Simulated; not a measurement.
# How fast states decay through InBiS3, part 2 of 4

Wanted: the complex bands of InBiS3 across its gap.

PBE DFT, plane waves, PAW files (the session's first sound run).

So far, gap on path (eV): step 2 (band edges) 1.32.

### 5. Complex bands, plane (001), k-mesh 4×6×3

Level of this step: PBE DFT, plane waves, PAW files; complex bands by layer matching along the plane's normal.

The same for the (001) plane, at (0, 0), (-0.5, 0.1771) and (0.5, 0), to see how the decay depends on direction.

Input file input.yaml:

```yaml
crystal:
  lattice:
    - [6.593652709, 0.0, 0.0]
    - [0.0, 3.90412981, 0.0]
    - [-0.2415228173, 0.0, 9.9045221514]
  atoms:
    - { symbol: In, position: [0.24460114, 0.75, 0.9957738] }
    - { symbol: In, position: [0.75539886, 0.25, 0.0042262] }
    - { symbol: Bi, position: [0.60210137, 0.75, 0.34815013] }
    - { symbol: Bi, position: [0.39789863, 0.25, 0.65184987] }
    - { symbol: S, position: [0.74918082, 0.25, 0.50974274] }
    - { symbol: S, position: [0.25081918, 0.75, 0.49025726] }
    - { symbol: S, position: [0.57403932, 0.75, 0.85258874] }
    - { symbol: S, position: [0.42596068, 0.25, 0.14741126] }
    - { symbol: S, position: [0.92025998, 0.75, 0.14417113] }
    - { symbol: S, position: [0.07974002, 0.25, 0.85582887] }
kpoints:
  mp_grid: { grid: [4, 6, 3] }
scf:
  occupations: { method: fixed }
hamiltonian:
  xc: pbe
output:
  eigenvalues: true
  transmission:
    leads: [[0, 0]]
    kpoints: [[0.0, 0.0], [-0.5, 0.1771], [0.5, 0.0]]
    e_range: [-1.0, 2.32]
    de: 0.07
```

On the command line:

```console
$ dft run input.yaml --threads 2 --pin off --max-ram 4096MiB --backend cpu --events-out ev --progress --plain --runs-dir out
```

Numbers of over 12 decimals in the logs are rounded to 6 here.

The program printed:

```text
[...]
Crystal: 10 atoms, lattice volume = 254.967 Å³
Basis set: ecut = 420 eV, 4989 PW (Γ)
Bands: 56, of which v1, the nominal top of the filled ones, is band 46 counted from 1 (45 counted from 0)
Symmetry: 4 space group operations
[...]
k-points: 28 of 72
[...]
SCF iter   1: F=—  HF=-41405.657958 eV  |F-HF|=—  |Δ(HF+E_count)|=         —  Δρ=1.72e-3  dr2=2.18e-2  ethr=1.77e-3  ⟨swp⟩=5.0  Hψ=5510  notcnv=0  defer=217
[...]
SCF iter   7: F=-41405.651841 eV  HF=-41405.651841 eV  |F-HF|=1.69e-8  |Δ(HF+E_count)|=   4.22e-7  Δρ=3.14e-6  dr2=3.92e-8  ethr=1.09e-10  ⟨swp⟩=13.3  Hψ=6847  notcnv=0
SCF 1 converged in 7 iterations: F = -41405.651841 eV  dr2 = 3.92e-8
[...]
transmission: 15 of 45 steps passed
transmission: 30 of 45 steps passed
transmission: 45 of 45 steps passed
SCF converged after 7 iterations
Free energy (F): -41405.651841 eV
[...]
Internal energy: -41405.651841 eV  (E = F + TS)
E sigma→0 (E₀):  -41405.651841 eV
Fermi energy:    6.470542 eV
[...]
--- Band table (eV; the first three rows and the last of 28) ---
  k-point 0: bands = [... 42 lower, 5.7651, 5.8278, 5.9708, 5.9780, 7.9580, 8.6200, 8.9085, 9.5862, ... 6 higher]
  k-point 1: bands = [... 42 lower, 5.8183, 5.8336, 6.0050, 6.1528, 7.8127, 8.1611, 8.3726, 9.4867, ... 6 higher]
  k-point 2: bands = [... 42 lower, 5.6807, 5.7493, 6.1601, 6.1825, 8.3519, 8.6625, 9.1183, 9.7046, ... 6 higher]
  k-point 27: bands = [... 42 lower, 5.6606, 5.6606, 5.8839, 5.8839, 8.2340, 8.2340, 8.9249, 8.9249, ... 6 higher]
--- Transmission ---
  basis      : 227 plane waves across, 15 finite elements along
  points     : 3, as listed
[...]
crystal 0  : S6In2Bi2, at the sites [0, 0], period 9.9045 Å: whole cells are its period
[...]
channels       : 0.000000e0 a spin
[...]
slowest decay  : 0.1791 /Å at (0.0000, 0.0000)
```

Elapsed: 4.9 min, on 2 threads of Arm Neoverse N1, shared host; peak memory 0.91 GiB.

Numbers from this step:

- decay constant at the filling level, zone centre: 0.1791 Å⁻¹
- decay constant at the filling level, slowest listed point: 0.1791 Å⁻¹

K parallel (0, 0); values up to 1.5 1/Å, a degenerate pair printed once or twice; energies at which all values exceed this have no row. The Im kz of the slowest decaying states by energy, zero at the highest filled level on the SCF mesh:

| energy (eV) | decay 1 (Å⁻¹) | decay 2 (Å⁻¹) | decay 3 (Å⁻¹) | decay 4 (Å⁻¹) |
| --- | --- | --- | --- | --- |
| -1.00 | 0.0246 | 0.136 | 0.190 | 0.559 |
| -0.86 | 0.0304 | 0.112 | 0.302 | 0.403 |
| -0.72 | 0.0566 | 0.268 | 0.638 | 0.799 |
| -0.58 | 0.0862 | 0.236 | 0.409 | 0.473 |
| -0.44 | 0.0508 | 0.215 | 0.345 | 0.449 |
| -0.37 | 0.141 | 0.187 | 0.346 | 0.564 |
| -0.23 | 0.184 | 0.354 | 0.661 | 0.798 |
| -0.09 | 0.0704 | 0.195 | 0.362 | 0.709 |
| -0.02 | 0.0943 | 0.198 | 0.366 | 0.725 |
| 0.05 | 0.112 | 0.200 | 0.370 | 0.738 |
| 0.19 | 0.141 | 0.200 | 0.376 | 0.753 |
| 0.33 | 0.173 | 0.189 | 0.195 | 0.380 |
| 0.47 | 0.183 | 0.196 | 0.383 | 0.724 |
| 0.61 | 0.181 | 0.191 | 0.384 | 0.710 |
| 0.68 | 0.179 | 0.188 | 0.384 | 0.704 |
| 0.82 | 0.171 | 0.180 | 0.384 | 0.690 |
| 0.96 | 0.157 | 0.170 | 0.382 | 0.677 |
| 1.10 | 0.135 | 0.156 | 0.379 | 0.664 |
| 1.24 | 0.0959 | 0.137 | 0.374 | 0.651 |
| 1.38 | 0.114 | 0.368 | 0.638 | 0.748 |
| 1.52 | 0.0677 | 0.0836 | 0.361 | 0.625 |
| 1.66 | 0.0381 | 0.139 | 0.352 | 0.612 |
| 1.73 | 0.158 | 0.347 | 0.605 | 0.715 |
| 1.87 | 0.182 | 0.335 | 0.592 | 0.698 |
| 2.01 | 0.197 | 0.322 | 0.578 | 0.680 |
| 2.15 | 0.00667 | 0.206 | 0.305 | 0.565 |
| 2.29 | 0.0957 | 0.210 | 0.286 | 0.551 |

K parallel (0, 0). Re kz of states that move upwards against energy, zero at the highest filled level on the SCF mesh:

| energy (eV) | channel 1 (Å⁻¹) | channel 2 (Å⁻¹) | channel 3 (Å⁻¹) |
| --- | --- | --- | --- |
| -1.00 | 0.107 | - | - |
| -0.93 | 0.130 | - | - |
| -0.79 | 0.0799 | 0.167 | 0.206 |
| -0.72 | 0.133 | 0.278 | - |
| -0.65 | -0.272 | -0.182 | 0.185 |
| -0.58 | - | - | - |
| -0.44 | 0.150 | - | - |
| -0.37 | 0.189 | - | - |
| -0.30 | 0.219 | - | - |
| -0.23 | 0.253 | - | - |
| -0.09 | - | - | - |
| -0.02 | - | - | - |
| 0.05 | - | - | - |
| 0.19 | - | - | - |
| 0.26 | - | - | - |
| 0.33 | - | - | - |
| 0.40 | - | - | - |
| 0.54 | - | - | - |
| 0.61 | - | - | - |
| 0.68 | - | - | - |
| 0.75 | - | - | - |
| 0.89 | - | - | - |
| 0.96 | - | - | - |
| 1.03 | - | - | - |
| 1.10 | - | - | - |
| 1.24 | - | - | - |
| 1.31 | - | - | - |
| 1.38 | -0.150 | 0.287 | - |
| 1.52 | -0.279 | - | - |
| 1.59 | -0.249 | - | - |
| 1.66 | -0.222 | - | - |
| 1.73 | -0.277 | -0.198 | - |
| 1.87 | -0.221 | -0.152 | - |
| 1.94 | -0.200 | -0.128 | - |
| 2.01 | -0.179 | -0.102 | - |
| 2.08 | -0.159 | -0.0705 | - |
| 2.22 | -0.116 | - | - |
| 2.29 | -0.0924 | - | - |

K parallel (-0.5, 0.1771); values up to 1.5 1/Å, a degenerate pair printed once or twice; energies at which all values exceed this have no row. The Im kz of the slowest decaying states by energy, zero at the highest filled level on the SCF mesh:

| energy (eV) | decay 1 (Å⁻¹) | decay 2 (Å⁻¹) | decay 3 (Å⁻¹) | decay 4 (Å⁻¹) |
| --- | --- | --- | --- | --- |
| -1.00 | 0.0538 | 0.177 | 0.279 | 1.18 |
| -0.79 | 0.239 | 0.244 | 0.344 | 1.15 |
| -0.51 | 0.127 | 0.328 | 0.361 | 1.12 |
| -0.30 | 0.169 | 0.19 | 0.346 | 0.372 |
| -0.09 | 0.194 | 0.234 | 0.301 | 0.404 |
| -0.02 | 0.201 | 0.246 | 0.268 | 0.413 |
| 0.19 | 0.216 | 0.256 | 0.273 | 0.432 |
| 0.40 | 0.225 | 0.293 | 0.305 | 0.446 |
| 0.68 | 0.230 | 0.312 | 0.344 | 0.456 |
| 0.89 | 0.229 | 0.321 | 0.365 | 0.458 |
| 1.10 | 0.223 | 0.328 | 0.380 | 0.456 |
| 1.38 | 0.207 | 0.334 | 0.395 | 0.447 |
| 1.59 | 0.187 | 0.342 | 0.401 | 0.433 |
| 1.80 | 0.156 | 0.368 | 0.411 | 0.418 |
| 2.08 | 0.0483 | 0.339 | 0.359 | 0.463 |
| 2.29 | 0.134 | 0.202 | 0.338 | 0.483 |

K parallel (0.5, 0); values up to 1.5 1/Å, a degenerate pair printed once or twice; energies at which all values exceed this have no row. The Im kz of the slowest decaying states by energy, zero at the highest filled level on the SCF mesh:

| energy (eV) | decay 1 (Å⁻¹) | decay 2 (Å⁻¹) | decay 3 (Å⁻¹) | decay 4 (Å⁻¹) |
| --- | --- | --- | --- | --- |
| -1.00 | 0.0928 | 0.274 | 0.357 | 0.851 |
| -0.79 | 0.0660 | 0.345 | 0.376 | 0.819 |
| -0.51 | 0.0540 | 0.185 | 0.277 | 0.374 |
| -0.30 | 0.326 | 0.343 | 0.738 | 0.985 |
| -0.09 | 0.125 | 0.209 | 0.349 | 0.359 |
| -0.02 | 0.149 | 0.204 | 0.359 | 0.364 |
| 0.19 | 0.197 | 0.209 | 0.369 | 0.385 |
| 0.40 | 0.217 | 0.227 | 0.377 | 0.391 |
| 0.68 | 0.226 | 0.253 | 0.383 | 0.384 |
| 0.89 | 0.229 | 0.266 | 0.367 | 0.384 |
| 1.10 | 0.231 | 0.282 | 0.333 | 0.382 |
| 1.38 | 0.232 | 0.279 | 0.374 | 0.562 |
| 1.59 | 0.234 | 0.239 | 0.363 | 0.580 |
| 1.80 | 0.181 | 0.308 | 0.349 | 0.377 |
| 2.08 | 0.198 | 0.231 | 0.251 | 0.323 |
| 2.29 | 0.0942 | 0.296 | 0.315 | 0.347 |

At the listed wavevectors the last open channel is at -0.02 eV and the next at +1.38 eV on the grid. At +0.68 eV, the grid energy nearest the filling level (the middle of the gap on the SCF mesh), the slowest state at the listed wavevectors decays with κ = 0.179 Å⁻¹, its amplitude falling by e over 5.6 Å; the first such run, plane (100), gave 0.201 Å⁻¹.

### 6. Band edges under strain, k-mesh 6×3×4, strain -0.04

This step: PBE DFT, plane waves, PAW files.

The edges again under strain -0.04, with the ions at fixed fractions.

Input file input.yaml:

```yaml
crystal:
  lattice:
    - [3.7479646176, 0.0, 0.0]
    - [0.0, 9.5111678338, 0.0]
    - [0.0, -0.1543095681, 6.5916931799]
  atoms:
    - { symbol: In, position: [0.75, 0.9957738, 0.24460114] }
    - { symbol: In, position: [0.25, 0.0042262, 0.75539886] }
    - { symbol: Bi, position: [0.75, 0.34815013, 0.60210137] }
    - { symbol: Bi, position: [0.25, 0.65184987, 0.39789863] }
    - { symbol: S, position: [0.25, 0.50974274, 0.74918082] }
    - { symbol: S, position: [0.75, 0.49025726, 0.25081918] }
    - { symbol: S, position: [0.75, 0.85258874, 0.57403932] }
    - { symbol: S, position: [0.25, 0.14741126, 0.42596068] }
    - { symbol: S, position: [0.75, 0.14417113, 0.92025998] }
    - { symbol: S, position: [0.25, 0.85582887, 0.07974002] }
kpoints:
  mp_grid: { grid: [6, 3, 4] }
  band_path: { path: [VBM, CBM], npoints: 30 }
scf:
  occupations: { method: fixed }
hamiltonian:
  xc: pbe
output:
  eigenvalues: true
```

The program printed:

```text
[...]
Crystal: 10 atoms, lattice volume = 234.978 Å³
Basis set: ecut = 420 eV, 4591 PW (Γ)
Bands: 56, of which v1, the nominal top of the filled ones, is band 46 counted from 1 (45 counted from 0)
Symmetry: 4 space group operations
[...]
k-points: 28 of 72
[...]
SCF iter   1: F=—  HF=-41404.981009 eV  |F-HF|=—  |Δ(HF+E_count)|=         —  Δρ=1.63e-3  dr2=1.25e-2  ethr=1.77e-3  ⟨swp⟩=5.0  Hψ=5573  notcnv=0  defer=194
[...]
SCF iter   7: F=-41404.976953 eV  HF=-41404.976953 eV  |F-HF|=9.92e-9  |Δ(HF+E_count)|=   3.06e-7  Δρ=2.57e-6  dr2=2.61e-8  ethr=1.09e-10  ⟨swp⟩=13.4  Hψ=6421  notcnv=0
SCF 1 converged in 7 iterations: F = -41404.976953 eV  dr2 = 2.61e-8
[...]
NSCF: frozen V_eff on 80 k-points
[...]
SCF converged after 7 iterations
Free energy (F): -41404.976953 eV
[...]
Internal energy: -41404.976953 eV  (E = F + TS)
E sigma→0 (E₀):  -41404.976953 eV
Fermi energy:    7.704892 eV
[...]
--- Band table (eV; the first three rows and the last of 28) ---
  k-point 0: bands = [... 42 lower, 6.8516, 6.8656, 6.8701, 6.8878, 9.2519, 9.9695, 10.2663, 10.9994, ... 6 higher]
  k-point 1: bands = [... 42 lower, 6.7429, 6.9493, 7.0457, 7.0551, 9.4648, 9.9532, 10.3969, 11.0658, ... 6 higher]
  k-point 2: bands = [... 42 lower, 6.7131, 7.1054, 7.2073, 7.3286, 9.6680, 9.9378, 10.2106, 10.8033, ... 6 higher]
  k-point 27: bands = [... 42 lower, 6.6828, 6.6828, 6.9320, 6.9320, 9.8399, 9.8399, 10.4408, 10.4408, ... 6 higher]
```

Elapsed: 4.2 min, on 2 threads; peak memory 0.77 GiB; 7.4 min of CPU time.

This step gave:

```
free energy         : -41404.9770 eV
Fermi energy        : 7.705 eV
gap on the k-mesh   : 1.400 eV
gap on path         : 1.389 eV, by band count; negative where bands overlap
direct gap on path  : 1.735 eV
edge places on path : 0, 0.4910 1/A along the path
```

Electronic bands along the path, in eV, zero at the Fermi level (highest filled level under fixed occupations); v1 is the highest filled band, c1 the lowest empty one:

| point | v4 | v3 | v2 | v1 | c1 | c2 | c3 | c4 |
| --- | --- | --- | --- | --- | --- | --- | --- | --- |
| VBM | -1.32 | -1.12 | -0.59 | 0.01 | 2.16 | 2.54 | 2.75 | 3.52 |
| halfway | -0.92 | -0.84 | -0.55 | -0.11 | 1.82 | 2.04 | 2.35 | 3.09 |
| CBM | -0.87 | -0.81 | -0.74 | -0.34 | 1.40 | 1.83 | 1.93 | 3.26 |

The searched edges give 1.39 eV, against 1.40 eV on the mesh.

### 7. Complex bands under strain, strain -0.04

This step: PBE DFT, plane waves, PAW files; complex bands by layer matching along the plane's normal.

The complex bands of the strained cell.

Changes to input.yaml since step 6:

```diff
@@ -18,3 +18,2 @@
   mp_grid: { grid: [6, 3, 4] }
-  band_path: { path: [VBM, CBM], npoints: 30 }
 scf:
@@ -25 +24,6 @@
   eigenvalues: true
+  transmission:
+    leads: [[0, 0]]
+    kpoints: [[0.0, 0.0], [0.0, 0.3333]]
+    e_range: [-1.0, 2.39]
+    de: 0.07
```

The program printed:

```text
[...]
Crystal: 10 atoms, lattice volume = 234.978 Å³
Basis set: ecut = 420 eV, 4591 PW (Γ)
Bands: 56, of which v1, the nominal top of the filled ones, is band 46 counted from 1 (45 counted from 0)
Symmetry: 4 space group operations
[...]
k-points: 28 of 72
[...]
SCF iter   1: F=—  HF=-41404.981009 eV  |F-HF|=—  |Δ(HF+E_count)|=         —  Δρ=1.63e-3  dr2=1.25e-2  ethr=1.77e-3  ⟨swp⟩=5.0  Hψ=5573  notcnv=0  defer=194
[...]
SCF iter   7: F=-41404.976953 eV  HF=-41404.976953 eV  |F-HF|=9.92e-9  |Δ(HF+E_count)|=   3.06e-7  Δρ=2.57e-6  dr2=2.61e-8  ethr=1.09e-10  ⟨swp⟩=13.4  Hψ=6421  notcnv=0
SCF 1 converged in 7 iterations: F = -41404.976953 eV  dr2 = 2.61e-8
[...]
transmission: 11 of 22 steps passed
transmission: 22 of 22 steps passed
SCF converged after 7 iterations
Free energy (F): -41404.976953 eV
[...]
Internal energy: -41404.976953 eV  (E = F + TS)
E sigma→0 (E₀):  -41404.976953 eV
Fermi energy:    7.704892 eV
[...]
--- Band table (eV; the first three rows and the last of 28) ---
  k-point 0: bands = [... 42 lower, 6.8516, 6.8656, 6.8701, 6.8878, 9.2519, 9.9695, 10.2663, 10.9994, ... 6 higher]
  k-point 1: bands = [... 42 lower, 6.7429, 6.9493, 7.0457, 7.0551, 9.4648, 9.9532, 10.3969, 11.0658, ... 6 higher]
  k-point 2: bands = [... 42 lower, 6.7131, 7.1054, 7.2073, 7.3286, 9.6680, 9.9378, 10.2106, 10.8033, ... 6 higher]
  k-point 27: bands = [... 42 lower, 6.6828, 6.6828, 6.9320, 6.9320, 9.8399, 9.8399, 10.4408, 10.4408, ... 6 higher]
--- Transmission ---
  basis      : 315 plane waves across, 11 finite elements along
  points     : 2, as listed
[...]
crystal 0  : S6In2Bi2, at the sites [0, 0], period 6.5917 Å: whole cells are its period
[...]
channels       : 0.000000e0 a spin
[...]
slowest decay  : 0.2071 /Å at (0.0000, 0.3333)
```

Run time: 6.1 min. Hardware: 2 threads; peak memory 1.2 GiB; 6.6 min of CPU time.

Numbers from this step:

```
level to which the leads are filled                       : 0.7001 eV from the Fermi level
decay constant at the filling level, zone centre          : 0.2319 Å⁻¹
decay constant at the filling level, slowest listed point : 0.2071 Å⁻¹
```

K parallel (0, 0); values up to 1.5 1/Å, a degenerate pair printed once or twice; energies at which all values exceed this have no row. Im kz of the slowest decaying states against energy, zero at the highest filled level on the SCF mesh:

| energy (eV) | decay 1 (Å⁻¹) | decay 2 (Å⁻¹) | decay 3 (Å⁻¹) | decay 4 (Å⁻¹) |
| --- | --- | --- | --- | --- |
| -1.00 | 0.0960 | 0.122 | 0.138 | 0.156 |
| -0.86 | 0.0636 | 0.249 | 0.332 | 0.467 |
| -0.72 | 0.103 | 0.367 | 0.436 | 0.439 |
| -0.58 | 0.141 | 0.191 | 0.312 | 0.498 |
| -0.44 | 0.111 | 0.166 | 0.357 | 0.512 |
| -0.30 | 0.09 | 0.184 | 0.195 | 0.405 |
| -0.16 | 0.144 | 0.198 | 0.241 | 0.437 |
| -0.09 | 0.161 | 0.203 | 0.259 | 0.431 |
| -0.02 | 0.176 | 0.209 | 0.274 | 0.426 |
| 0.05 | 0.189 | 0.213 | 0.287 | 0.422 |
| 0.19 | 0.209 | 0.220 | 0.308 | 0.417 |
| 0.33 | 0.225 | 0.226 | 0.325 | 0.414 |
| 0.47 | 0.230 | 0.237 | 0.339 | 0.412 |
| 0.61 | 0.232 | 0.245 | 0.351 | 0.412 |
| 0.75 | 0.232 | 0.251 | 0.361 | 0.411 |
| 0.89 | 0.230 | 0.254 | 0.371 | 0.412 |
| 1.03 | 0.226 | 0.254 | 0.380 | 0.414 |
| 1.17 | 0.218 | 0.250 | 0.389 | 0.429 |
| 1.31 | 0.203 | 0.241 | 0.398 | 0.401 |
| 1.45 | 0.142 | 0.202 | 0.228 | 0.359 |
| 1.52 | 0.0776 | 0.199 | 0.218 | 0.333 |
| 1.66 | 0.188 | 0.192 | 0.300 | 0.398 |
| 1.80 | 0.151 | 0.172 | 0.280 | 0.399 |
| 1.94 | 0.0625 | 0.150 | 0.266 | 0.400 |
| 2.08 | 0.119 | 0.255 | 0.404 | 0.414 |
| 2.22 | 0.0621 | 0.243 | 0.406 | 0.412 |
| 2.36 | 0.0458 | 0.231 | 0.394 | 0.430 |

K parallel (0, 0.3333); values up to 1.5 1/Å, a degenerate pair printed once or twice; energies at which all values exceed this have no row. Im kz of the slowest decaying states against energy, zero at the highest filled level on the SCF mesh:

| energy (eV) | decay 1 (Å⁻¹) | decay 2 (Å⁻¹) | decay 3 (Å⁻¹) | decay 4 (Å⁻¹) |
| --- | --- | --- | --- | --- |
| -1.00 | 0.0716 | 0.0781 | 0.159 | 0.204 |
| -0.86 | 0.0554 | 0.0833 | 0.110 | 0.233 |
| -0.72 | 0.0660 | 0.102 | 0.136 | 0.259 |
| -0.58 | 0.116 | 0.128 | 0.159 | 0.168 |
| -0.44 | 0.0963 | 0.155 | 0.177 | 0.362 |
| -0.30 | 0.174 | 0.192 | 0.356 | 0.415 |
| -0.16 | 0.0483 | 0.164 | 0.187 | 0.203 |
| -0.09 | 0.117 | 0.193 | 0.208 | 0.218 |
| -0.02 | 0.153 | 0.197 | 0.212 | 0.252 |
| 0.05 | 0.178 | 0.201 | 0.216 | 0.277 |
| 0.19 | 0.206 | 0.213 | 0.221 | 0.306 |
| 0.33 | 0.210 | 0.225 | 0.237 | 0.307 |
| 0.47 | 0.211 | 0.226 | 0.255 | 0.307 |
| 0.61 | 0.209 | 0.225 | 0.267 | 0.305 |
| 0.75 | 0.204 | 0.221 | 0.276 | 0.301 |
| 0.89 | 0.195 | 0.214 | 0.280 | 0.297 |
| 1.03 | 0.177 | 0.206 | 0.277 | 0.292 |
| 1.17 | 0.147 | 0.197 | 0.267 | 0.288 |
| 1.31 | 0.0958 | 0.185 | 0.246 | 0.283 |
| 1.45 | 0.169 | 0.210 | 0.278 | 0.389 |
| 1.52 | 0.160 | 0.182 | 0.276 | 0.388 |
| 1.66 | 0.0691 | 0.135 | 0.270 | 0.382 |
| 1.80 | 0.0855 | 0.264 | 0.369 | 0.478 |
| 1.94 | 0.257 | 0.350 | 0.473 | 0.558 |
| 2.08 | 0.174 | 0.248 | 0.347 | 0.466 |
| 2.22 | 0.218 | 0.239 | 0.352 | 0.459 |
| 2.36 | 0.227 | 0.237 | 0.355 | 0.451 |

K parallel (0, 0.3333). Table of Re kz of states that move upwards by energy, zero at the highest filled level on the SCF mesh:

| energy (eV) | channel 1 (Å⁻¹) | channel 2 (Å⁻¹) | channel 3 (Å⁻¹) |
| --- | --- | --- | --- |
| -1.00 | -0.260 | -0.0262 | - |
| -0.86 | -0.0949 | -0.0437 | - |
| -0.79 | 0.0412 | - | - |
| -0.65 | 0.191 | 0.236 | - |
| -0.51 | 0.325 | - | - |
| -0.44 | 0.390 | - | - |
| -0.30 | -0.459 | 0.0888 | - |
| -0.16 | - | - | - |
| -0.09 | - | - | - |
| -0.02 | - | - | - |
| 0.05 | - | - | - |
| 0.19 | - | - | - |
| 0.26 | - | - | - |
| 0.40 | - | - | - |
| 0.54 | - | - | - |
| 0.61 | - | - | - |
| 0.75 | - | - | - |
| 0.82 | - | - | - |
| 0.96 | - | - | - |
| 1.10 | - | - | - |
| 1.17 | - | - | - |
| 1.31 | - | - | - |
| 1.45 | 0.105 | - | - |
| 1.52 | 0.154 | - | - |
| 1.66 | 0.232 | - | - |
| 1.80 | -0.0267 | 0.302 | - |
| 1.87 | 0.0974 | 0.334 | - |
| 2.01 | 0.0597 | 0.394 | - |
| 2.15 | 0.106 | 0.452 | - |
| 2.22 | -0.472 | 0.125 | - |
| 2.36 | -0.390 | 0.159 | - |

At the listed wavevectors the last open channel is at -0.23 eV and the next at +1.45 eV on the grid. At +0.68 eV, the grid energy nearest the filling level (the middle of the gap on the SCF mesh), the slowest state at the listed wavevectors decays with κ = 0.207 Å⁻¹, its amplitude falling by e over 4.8 Å; the first such run, plane (100), gave 0.201 Å⁻¹.

(Part 2 of 4 ends here.)

[Logs are printed without paths, hosts, clocks, repeated set-up lines and the standing remarks that a program may print on its own settings, such as how far it seeks lower states.]

[Hosts, paths, dates, database ids (printed as entryN), source tags and the programs' standing remarks are cut or masked in the printed files.]
